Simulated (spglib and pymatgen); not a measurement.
Space group Im-3m (No. 229); a = b = c = 6.335 Å, α = β = γ = 90.00°

| atom | site | symmetry | x | y | z |
|---|---|---|---|---|---|
| Mo | 2a | m-3m | 0.0000 | 0.0000 | 0.0000 |
| F | 12e | 4m.m | 0.0000 | 0.0000 | 0.2893 |

**Question.** List all atoms of the conventional cell.

**Answer.** 14 atoms, in fractional coordinates:

```tsv
atom	x	y	z
Mo	0.0000	0.0000	0.0000
Mo	0.5000	0.5000	0.5000
F	0.0000	0.0000	0.2893
F	0.0000	0.0000	0.7107
F	0.0000	0.2893	0.0000
F	0.0000	0.7107	0.0000
F	0.2107	0.5000	0.5000
F	0.2893	0.0000	0.0000
F	0.5000	0.2107	0.5000
F	0.5000	0.5000	0.2107
F	0.5000	0.5000	0.7893
F	0.5000	0.7893	0.5000
F	0.7107	0.0000	0.0000
F	0.7893	0.5000	0.5000
```

Coordinates from mp-558836 of the Materials Project (computed, not measured). (spglib and pymatgen; tolerance 0.01 Å.)
